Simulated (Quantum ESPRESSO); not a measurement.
# Moments of NbMoO4 from a parallel start

Aim: the moments that NbMoO4 holds when they start parallel.

Main program and level: Quantum ESPRESSO 7.5; PBE with U = 2 eV on Mo d (ortho-atomic projectors); plane waves with GBRV 1.5 PBE potentials, no spin-orbit coupling.

Most raw output is cut from this account.

## (1) Starting point

It takes space group Cmmm (No. 65, orthorhombic). Conventional cell: a = 6.693 Å, b = 6.779 Å, c = 3.146 Å, α = 90.00°, β = 90.00°, γ = 90.00°. Nearest to Nb lie 6 O at 2.02 to 2.07 Å. Nearest to Mo lie 6 O at 2.05 to 2.06 Å. Nearest to O lie 1 Nb at 2.02 Å and 2 Mo at 2.06 Å. Nearest to O lie 1 Mo at 2.05 Å and 2 Nb at 2.07 Å. Farther neighbours and most contacts between anions are not listed.

The cell comes from Materials Project 2023-11-01, a database of computed structures, and need not be the stable phase.

## (2) Run 1, typed as ferro +

The signs are those of the starting moments on the seeded atoms, the atoms that are given a moment.

ASE passes magmoms on as starting_magnetization. pw.x reads values of 1 or more as Bohr magnetons; where all are smaller, it reads them as fractions of the valence charge.

pw.py

```python
from ase import Atoms
from ase.calculators.espresso import Espresso, EspressoProfile

atoms = Atoms(['Nb', 'Mo', 'O', 'O', 'O', 'O'],
    cell=[[3.34647054, -3.38970604, 0.0],
         [3.34647054, 3.38970604, 0.0],
         [0.0, 0.0, 3.14576661]],
    scaled_positions=[[0.5, 0.5, 0.5],
         [0.0, 0.0, 0.0],
         [0.19840874, 0.19840874, 0.5],
         [0.80159126, 0.80159126, 0.5],
         [0.69763931, 0.30236069, 0.0],
         [0.30236069, 0.69763931, 0.0]],
    pbc=True,
    magmoms=[0.0, 2.0, 0.0, 0.0, 0.0, 0.0])
input_data = {
    'control': {'calculation': 'scf', 'prefix': 'pwscf', 'outdir': './tmp', 'disk_io': 'nowf', 'tprnfor': True, 'tstress': True},
    'system': {'ecutwfc': 40.0, 'ecutrho': 280.0, 'nbnd': 37, 'occupations': 'smearing', 'smearing': 'fd', 'degauss': 0.00999582, 'nspin': 2},
    'electrons': {'conv_thr': 1.2e-08, 'electron_maxstep': 150, 'mixing_beta': 0.3},
}
atoms.calc = Espresso(
    profile=EspressoProfile(command='mpirun -n 2 pw.x -nk 2', pseudo_dir='pseudo'),
    pseudopotentials={'Nb': 'nb_pbe_v1.uspp.F.UPF', 'Mo': 'mo_pbe_v1.uspp.F.UPF', 'O': 'o_pbe_v1.2.uspp.F.UPF'},
    input_data=input_data,
    kpts=(4, 4, 8),
    koffset=(0, 0, 0),
    additional_cards=['HUBBARD {ortho-atomic}', 'U Mo-4d 2.0000'])
energy = atoms.get_potential_energy(force_consistent=True)
print(f'free energy: {energy:.6f} eV')
print('site moments (muB):', atoms.get_magnetic_moments().round(3))
```

Started as:

```console
OMP_NUM_THREADS=1 python3 pw.py > pw.log
```

Wall time 64 s (2 MPI ranks of AMD EPYC 7R43, shared host); peak memory 0.5 GiB.

Spin moment in the atom's sphere by atom:

```
atom  spin moment in the atom's sphere (μB)
 Nb1                                   0.23
 Mo2                                   1.44
  O3                                   0.01
  O4                                   0.01
  O5                                   0.00
  O6                                   0.00
```

Numbers from this step:

| Quantity | Value |
| --- | --- |
| smearing term TS | 0.09625 eV |
| pressure | 1.516 GPa |
| magnetization | 2.88 μB |
| absolute magnetization | 2.988 μB |
| final state | ferromagnetic |

## (3) Start 2: no spin polarisation

pw.py, as its differences from that of step 2:

```diff
@@ -13,7 +13,6 @@
          [0.30236069, 0.69763931, 0.0]],
-    pbc=True,
-    magmoms=[0.0, 2.0, 0.0, 0.0, 0.0, 0.0])
+    pbc=True)
 input_data = {
     'control': {'calculation': 'scf', 'prefix': 'pwscf', 'outdir': './tmp', 'disk_io': 'nowf', 'tprnfor': True, 'tstress': True},
-    'system': {'ecutwfc': 40.0, 'ecutrho': 280.0, 'nbnd': 37, 'occupations': 'smearing', 'smearing': 'fd', 'degauss': 0.00999582, 'nspin': 2},
+    'system': {'ecutwfc': 40.0, 'ecutrho': 280.0, 'nbnd': 36, 'occupations': 'smearing', 'smearing': 'fd', 'degauss': 0.00999582},
     'electrons': {'conv_thr': 1.2e-08, 'electron_maxstep': 150, 'mixing_beta': 0.3},
@@ -29,2 +28 @@
 print(f'free energy: {energy:.6f} eV')
-print('site moments (muB):', atoms.get_magnetic_moments().round(3))
```

Started as:

```console
OMP_NUM_THREADS=1 python3 pw.py > pw.log
```

Run time: 33 s. Hardware: 2 MPI ranks; peak memory 0.44 GiB; 65 s of CPU time.

This step gave:

```yaml
smearing_term_ts: 0.3110 eV
pressure: -3.238 GPa
final_state: non-magnetic (no spin polarisation)
```

## (4) What a mistake does

As a test, an input with a fault in it is run.

pw.in

```
&CONTROL
  calculation = 'scf'
  prefix = 'pwscf'
  outdir = './tmp'
  pseudo_dir = './pseudo'
  disk_io = 'nowf'
  tprnfor = .true.
  tstress = .true.
/
&SYSTEM
  ibrav = 0
  nat = 6
  ntyp = 3
  ecutwfc = 40
  ecutrho = 280
  nbnd = 37
  occupations = 'smearing'
  smearing = 'fd'
  degauss = 0.00999582
  nspin = 2
  starting_magnetization(1) = 0
  starting_magnetization(2) = 0.1429
  starting_magnetization(3) = 0
/
&ELECTRONS
  conv_thr = 1.2d-08
  electron_maxstep = 100
  mixing_beta = 0.003
  mixing_ndim = 1
/
ATOMIC_SPECIES
Nb     92.9064 nb_pbe_v1.uspp.F.UPF
Mo     95.9500 mo_pbe_v1.uspp.F.UPF
O      15.9990 o_pbe_v1.2.uspp.F.UPF
CELL_PARAMETERS angstrom
   3.3464705400   -3.3897060400    0.0000000000
   3.3464705400    3.3897060400    0.0000000000
   0.0000000000    0.0000000000    3.1457666100
ATOMIC_POSITIONS crystal
Nb      0.5000000000    0.5000000000    0.5000000000
Mo      0.0000000000    0.0000000000    0.0000000000
O       0.1984087400    0.1984087400    0.5000000000
O       0.8015912600    0.8015912600    0.5000000000
O       0.6976393100    0.3023606900    0.0000000000
O       0.3023606900    0.6976393100    0.0000000000
K_POINTS automatic
4 4 8 0 0 0
HUBBARD {ortho-atomic}
U Mo-4d 2.0000
```

Started as:

```console
OMP_NUM_THREADS=1 mpirun -n 2 pw.x -nk 2 -in pw.in > pw.out
```

It took 4 min on 2 MPI ranks; peak memory 0.42 GiB.

Residual by cycle:

cycle, log10 residual and a bar from the least value:
```
        1        1.6 ##############################
        8        0.4 #####################
       15        0.1 ###################
       22       -0.3 ###############
       29       -0.4 ###############
       36       -0.8 ############
       42       -0.9 ###########
       49       -2.2 ##
       56       -2.3 #
       63       -2.3 #
       70       -2.4 
       77       -2.4
```

The run was cut off at its time limit.

After 77 cycles the residual stands at 0.0037.

The fault put into the input: mixing far too weak.

## (5) Ranking

An order is kept where moments of 0.15 μB or more survive with the typed signs; meshes match where a doubled cell samples the same k points as the first cell.

Orders:

```
               start    final state  typed order kept  energy over the lowest (meV a seeded atom)  largest site moment (μB)  net moment (μB a cell of the first run)  mesh matched  CPU time (s)
             ferro +  ferromagnetic               yes                                           0                     1.445                                     2.88           yes         126.5
no spin polarisation   non-magnetic                 -                                       978.1                         0                                        0           yes          65.4
```

## (6) Occupations of the corrected shells in the lowest state

Occupations of the Hubbard shells:

```
block  type  shell  spin  electrons             occupation numbers
    2    Mo     4d    up      3.321  0.327 0.341 0.778 0.898 0.977
    2    Mo     4d  down     0.9163  0.103 0.126 0.126 0.277 0.284
```

## (7) Results

* state found: ferromagnetic (from ferro +)
* largest site moment: 1.44 μB
* state without moments (under the same U): 978 meV a seeded atom higher

What this shows: Under a U the spinless run pays the Hubbard penalty of a partly filled shell, so its energy overstates what forming the moments gains. No opposed start was run, so this says nothing of the order that the crystal takes. Energies are free energies at an electronic temperature of 1580 K, which lowers moments and differences where the moments are itinerant. In another run degenerate orbitals of a corrected shell are partly filled, so under the U its energy may be too high.

[Logs and program files are shortened in this print: banners, set-up blocks, solver, clock and traceback lines can be left out without a mark of their own.]

[Logs are printed without paths, hosts, clocks, repeated set-up lines and the standing remarks that a program may print on its own settings, such as how far it seeks lower states.]

[Hosts, paths, dates, database ids (printed as entryN), source tags and the programs' standing remarks are cut or masked in the printed files.]

[Where a cell is said to come from a database of computed structures, the database is the Materials Project.]
